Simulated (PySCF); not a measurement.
Gas-phase reaction: SiF2(OH)2 + 2 SiF2 + 3 H = SiH3 + 2 SiF3OH

Method: PySCF energies plus ideal-gas RRHO corrections (1 bar). † marks an energy on the PBE0/def2-TZVP geometry and frequencies; other levels use their own. CCSD(T) freezes the core. 6-31G* has spherical d functions here. Open shells (unrestricted): H (multiplicity 2), SiH3 (multiplicity 2); the rest are closed-shell singlets. B3LYP is the form with VWN-RPA correlation. No R ln 2 is added for the mirror-image form of SiF2(OH)2. SiF2(OH)2, SiF3OH: computed as isolated molecules; such fragments, hydroxides, amides, oligomers or adducts are transient or little studied in the gas. CCSD(T) isn't extrapolated to the basis-set limit; its ΔH°(298 K) is -777.0 kJ in def2-SVP and -811.7 kJ in def2-TZVPP. The harmonic model lacks anharmonicity and excited electronic states, which grow with temperature; levels with a mode under 35 cm⁻¹ are left out. Internal rotation in SiF2(OH)2, SiF3OH is treated as a harmonic vibration of one conformer, which makes the entropy rough.

ΔH° and ΔS° at 298 K: B3LYP/6-31G* -797 kJ, -328 J/K; CCSD(T)/def2-SVP† -777 kJ, -333 J/K; CCSD(T)/def2-TZVPP† -812 kJ, -333 J/K.

### Question
With the heat capacities included, give log10 K (1 bar) at 600, 800, 1400, 1600, 1800 K from B3LYP/6-31G*, CCSD(T)/def2-SVP†, CCSD(T)/def2-TZVPP†.

### Answer
| T (K) | B3LYP/6-31G* | CCSD(T)/def2-SVP† | CCSD(T)/def2-TZVPP† |
|---|---|---|---|
| 600 | 52.0 | 49.9 | 52.9 |
| 800 | 34.4 | 32.8 | 35.1 |
| 1400 | 11.8 | 10.7 | 12.0 |
| 1600 | 8.0 | 7.0 | 8.1 |
| 1800 | 5.0 | 4.1 | 5.1 |
